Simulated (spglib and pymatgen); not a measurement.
**KLaPdO3 in C2/m**

```cif
data_K4La4O12Pd4
_chemical_formula_sum 'K4 La4 Pd4 O12'
_space_group_name_H-M_alt 'C2/m'
_space_group_IT_number 12
_space_group_name_Hall '-C 2y'
_cell_length_a 13.53347
_cell_length_b 4.00962
_cell_length_c 7.62270
_cell_angle_alpha 90.000
_cell_angle_beta 105.449
_cell_angle_gamma 90.000
loop_
_atom_site_label
_atom_site_type_symbol
_atom_site_symmetry_multiplicity
_atom_site_Wyckoff_symbol
_atom_site_fract_x
_atom_site_fract_y
_atom_site_fract_z
_atom_site_occupancy
K1 K 4 i 0.35714 0.00000 0.43447 1
La1 La 4 i 0.15037 0.50000 0.08300 1
Pd1 Pd 4 i 0.00693 0.00000 0.77151 1
O1 O 4 i 0.15136 0.00000 0.28357 1
O2 O 4 i 0.33229 0.50000 0.13583 1
O3 O 4 i 0.49293 0.00000 0.18942 1
```

Q: Decompose the zone-centre vibrations into irreducible representations and say which are IR or Raman active.

A: Point group 2/m, 12 atoms in the primitive cell, 36 modes. Γ = 12Ag + 6Bg + 6Au + 12Bu. Acoustic: Au + 2Bu. IR active: 5Au + 10Bu. Raman active: 12Ag + 6Bg. Silent: none. (Labels as in phonopy's character tables, standard setting.)

Structure: Materials Project mp-556475, relaxed with DFT. By spglib and pymatgen, symprec 0.01 Å.
